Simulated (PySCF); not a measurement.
Gas-phase reaction: 3 SnHCl₃ → 2 SnCl₄ + SnH₃Cl

Energies from PySCF, thermal terms from the rigid-rotor harmonic-oscillator model, ideal gas at 1 bar. † marks an energy on the PBE0/def2-TZVP geometry and frequencies; other levels use their own. CCSD(T) freezes the core. All species are closed-shell singlets. Sn: scalar-relativistic def2 core potential, no spin-orbit coupling. SnHCl₃, SnH₃Cl: computed as isolated molecules; such fragments, hydroxides, amides, oligomers or adducts are transient or little studied in the gas. CCSD(T) isn't extrapolated to the basis-set limit; its ΔH°(298 K) is 16.5 kJ in def2-SVP and 20.1 kJ in def2-TZVPP. The harmonic model lacks anharmonicity and excited electronic states, which grow with temperature; levels with a mode under 35 cm⁻¹ are left out. Soft modes under 120 cm⁻¹ make the harmonic entropy rough for SnHCl₃, SnCl₄.

```json
[
 {"level": "BLYP/def2-TZVP†", "ΔE electronic, kJ": "27", "ΔH°(298 K), kJ": "27", "ΔS°(298 K), J/K": "-25", "ΔG°(1000 K), kJ": "52"},
 {"level": "CCSD(T)/def2-SVP†", "ΔE electronic, kJ": "17", "ΔH°(298 K), kJ": "17", "ΔS°(298 K), J/K": "-25", "ΔG°(1000 K), kJ": "42"},
 {"level": "PBE/def2-SVP", "ΔE electronic, kJ": "25", "ΔH°(298 K), kJ": "25", "ΔS°(298 K), J/K": "-24", "ΔG°(1000 K), kJ": "49"},
 {"level": "PBE/def2-TZVP†", "ΔE electronic, kJ": "26", "ΔH°(298 K), kJ": "26", "ΔS°(298 K), J/K": "-25", "ΔG°(1000 K), kJ": "51"},
 {"level": "PBE0/def2-QZVP†", "ΔE electronic, kJ": "27", "ΔH°(298 K), kJ": "27", "ΔS°(298 K), J/K": "-25", "ΔG°(1000 K), kJ": "52"},
 {"level": "PBE0/def2-SVP†", "ΔE electronic, kJ": "27", "ΔH°(298 K), kJ": "27", "ΔS°(298 K), J/K": "-25", "ΔG°(1000 K), kJ": "52"},
 {"level": "PBE0/def2-TZVP", "ΔE electronic, kJ": "26", "ΔH°(298 K), kJ": "26", "ΔS°(298 K), J/K": "-25", "ΔG°(1000 K), kJ": "51"},
 {"level": "LDA/def2-TZVP†", "ΔE electronic, kJ": "25", "ΔH°(298 K), kJ": "25", "ΔS°(298 K), J/K": "-25", "ΔG°(1000 K), kJ": "50"},
 {"level": "ωB97X-V/def2-TZVP†", "ΔE electronic, kJ": "24", "ΔH°(298 K), kJ": "24", "ΔS°(298 K), J/K": "-25", "ΔG°(1000 K), kJ": "49"}
]
```
ΔH° is lowest at CCSD(T)/def2-SVP† and highest at BLYP/def2-TZVP†. No reference value is set beside these.
